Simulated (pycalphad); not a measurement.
# Phase fractions of Al-10.41Cu (wt.%)

Source of the numbers: pycalphad with the COST 507 light-alloy database (1999); pressure 1 atm. These are 1990s assessments: newer ones move some temperatures and phases. Amounts are mole fractions of atoms. Kinetics are ignored, which matters at the lower temperatures.

```
T (°C)  liquid    fcc  ALCU_THETA
------  ------  -----  ----------
652      1.000      -           -
627      0.821  0.179           -
602      0.423  0.577           -
577      0.260  0.740           -
552      0.160  0.840           -
527          -  0.913       0.087
502          -  0.900       0.100
477          -  0.891       0.109
452          -  0.884       0.116
427          -  0.878       0.122
402          -  0.874       0.126
377          -  0.870       0.130
352          -  0.867       0.133
327          -  0.865       0.135
302          -  0.864       0.136
277          -  0.862       0.138
252          -  0.861       0.139
227          -  0.860       0.140
202          -  0.860       0.140
177          -  0.860       0.140
152          -  0.859       0.141
127          -  0.859       0.141
```

Database names, with the compositions (at.%) that they take in these runs: ALCU_THETA: Al 67 Cu 32.
